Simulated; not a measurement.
DFT, PBE, plane waves, the program's default PAW files: C, atoms displaced (from the phase in space group 186, mp-606949) (C12), 12 atoms. Basis and mesh were picked for this test and aren't claimed converged.

```yaml
cell: 2.46, 2.46, 29.49 Å; 90, 90, 120°
distance_to_the_nearest_atom: 1.33 to 1.41 Å
task: single point
k mesh: 10×10×1
hamiltonian.xc: pbe
kind_of_files: paw
scf.occupations.method: fermi_dirac
scf.occupations.width: 0.05 eV
output.forces: true
binding of workers (--pin): off
k-point pools (--kpoint-pools): 1
memory maximum (--max-ram): 8GiB
accuracy: medium (default)
basis.precision: auto (default)
basis.xc_grid: 2 (default)
scf.eigensolver.kind: auto (default)
scf.convergence.dr2_threshold: 1e-07 (default)
scf.lower_state_search: light (default)
k-points after symmetry: 52
bands_at_the_start: 36
electrons: 48
plane waves at Γ: 2913
cutoff (eV): 420
FFT grid: 18×18×200
symmetry_operations: 1
```

Settings of this run: scf.mixing.algorithm = broyden, scf.mixing.preconditioner = kerker, scf.algorithm = auto; 4 threads.

```
iteration  dr2 (eV)     Hψ
---------  --------  -----
1           1.14e-2  12513
2           6.03e-3   3430
3           9.14e-4   2934
4           6.86e-4   1575
5           3.86e-4   2189
6           3.18e-4   1679
7           1.64e-4   2152
8           4.71e-5   2169
9           2.10e-5   2884
10          9.04e-6   2188
11          5.60e-6   2172
12          4.30e-6   2880
13          3.82e-6   1848
14          3.08e-6   2136
15          2.79e-6   1703
16          2.27e-6   1668
17          1.97e-6   1582
18          7.89e-7   2092
19          3.20e-7   1819
20          1.54e-7   1976
21          1.02e-7   5503
22          8.42e-8   4657
```

It converged after 22 SCF iterations (all cycles of the run, searches included).

**Question.** Which change of one setting makes this cycle converge in far fewer steps?

**Answer.** One answer among several that fit: scf.mixing.preconditioner = auto (default) (7 SCF iterations (all cycles of the run, searches included)) or scf.mixing.preconditioner = none (7 SCF iterations (all cycles of the run, searches included)) or scf.mixing.q_tf = 0.5 1/Å (9 SCF iterations (all cycles of the run, searches included)), all else kept. The other changes of this size gave: scf.mixing.q_tf = 1.5 1/Å (16); scf.mixing.algorithm = auto (default) (20). The first change moves the result by: energy under 0.001 meV/atom, forces (largest component) 0.059 meV/Å. Counts are of single runs.

Keys are those of the program.
